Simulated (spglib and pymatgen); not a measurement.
Space group P6₃/mmc (No. 194); a = b = 8.689 Å, c = 8.592 Å, α = β = 90.00°, γ = 120.00°

| atom | site | symmetry | x | y | z |
|---|---|---|---|---|---|
| Hf | 6h | mm2 | 0.5433 | 0.0865 | 0.2500 |
| Hf | 12k | .m. | 0.1945 | 0.3890 | 0.0453 |
| Mo | 2a | -3m. | 0.0000 | 0.0000 | 0.0000 |
| Mo | 6h | mm2 | 0.2201 | 0.1101 | 0.2500 |
| Se | 2c | -6m2 | 0.3333 | 0.6667 | 0.2500 |

All Hf atoms are moved by 0.15 Å along [001], the rest is kept.

### Question
What space group results, and how do the sites split?

### Answer
Hexagonal, point group 6mm (order 12, from 24), Pearson symbol hP28. Geometry alone; nothing is said of energy. Sites in one of the equivalent settings:

Space group P6₃mc (No. 186); a = b = 8.689 Å, c = 8.592 Å, α = β = 90.00°, γ = 120.00°

```tsv
atom	site	symmetry	x	y	z
Hf	6c	.m.	0.5433	0.0865	0.2675
Hf	6c	.m.	0.1945	0.3890	0.0627
Hf	6c	.m.	0.1945	0.3890	0.4722
Mo	2a	3m.	0.0000	0.0000	0.0000
Mo	6c	.m.	0.2201	0.1101	0.2500
Se	2b	3m.	0.3333	0.6667	0.2500
```

Coordinates from mp-1212479 of the Materials Project (computed, not measured). Worked out with spglib and pymatgen to 0.01 Å.
